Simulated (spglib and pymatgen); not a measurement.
Simulated powder pattern, Co Kα, λ = 1.79026 Å (kinematic, ideal powder, no thermal factors, no anomalous dispersion; the 14 strongest lines at most, above 1 %, up to 2θ = 90°):

```csv
2θ (°),I/Imax (%)
34.72,100
40.22,34
40.49,17
58.19,12
58.39,23
69.57,28
69.94,14
73.28,12
86.89,4.1
87.58,2.0
```

Task: To which candidate does the pattern belong?
A. Pm3Pr, I4/mmm (No. 139), a = b = 5.2069 Å, c = 10.3480 Å, α = β = γ = 90.00°
B. LaPm3, I4/mmm (No. 139), a = b = 5.2309 Å, c = 10.3531 Å, α = β = γ = 90.00°
C. PrNd3, I4/mmm (No. 139), a = b = 5.2401 Å, c = 10.4179 Å, α = β = γ = 90.00°
D. PrY, R3m, hexagonal axes (No. 160), a = b = 3.6907 Å, c = 53.5964 Å, α = β = 90.00°, γ = 120.00°

Result: A, Pm3Pr, I4/mmm (No. 139), a = b = 5.2069 Å, c = 10.3480 Å, α = β = γ = 90.00°

Other candidates: PrY, DFT-relaxed, Materials Project mp-1219744; LaPm3, DFT-relaxed, Materials Project mp-1185133; PrNd3, DFT-relaxed, Materials Project mp-975887.

Structure: Materials Project mp-1186526, relaxed with DFT. Worked out with spglib and pymatgen to 0.01 Å.
